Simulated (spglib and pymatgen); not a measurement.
Space group P-1 (No. 2); a = 5.088 Å, b = 5.674 Å, c = 10.514 Å, α = 90.98°, β = 94.95°, γ = 93.14°

```
atom  site  symmetry       x       y       z
----  ----  --------  ------  ------  ------
Bi      1b        -1  0.0000  0.0000  0.5000
Bi      1a        -1  0.0000  0.0000  0.0000
Cl      2i         1  0.5774  0.6045  0.2501
F       2i         1  0.8269  0.1704  0.3531
F       2i         1  0.6988  0.0568  0.6055
F       2i         1  0.4056  0.5490  0.1173
F       2i         1  0.3746  0.4681  0.3348
F       2i         1  0.8851  0.2894  0.0865
F       2i         1  0.3491  0.0427  0.1045
F       2i         1  0.1270  0.2119  0.8553
F       2i         1  0.1830  0.3190  0.5699
```

Q: Which reflections appear in the electron diffraction pattern down [111]?

A: one of each Friedel pair, out to 0.65 1/Å (kinematic intensities, thin crystal, no double diffraction; above 0.5 % of the strongest):

```
hkl      g (1/Å)  d (Å)  I (%)
-------  -------  -----  -----
0 1 -1     0.199  5.029    3.9
1 0 -1     0.212  4.721    1.7
1 -1 0     0.257  3.884    100
1 1 -2     0.320  3.123     17
0 2 -2     0.398  2.514     17
1 -2 1     0.408  2.449    8.1
2 0 -2     0.424  2.360    7.4
2 -1 -1    0.428  2.339    0.6
1 2 -3     0.489  2.044     32
2 1 -3     0.505  1.979     10
2 -2 0     0.515  1.942     29
1 -3 2     0.589  1.699     16
3 -1 -2    0.624  1.603    8.3
3 0 -3     0.635  1.574    2.2
2 2 -4     0.640  1.561    3.1
2 -3 1     0.653  1.531    1.9
```

The structure is the DFT-relaxed one (GGA, GGA+U or r2SCAN) of Materials Project entry mp-28194. Analysis: spglib and pymatgen, 0.01 Å.
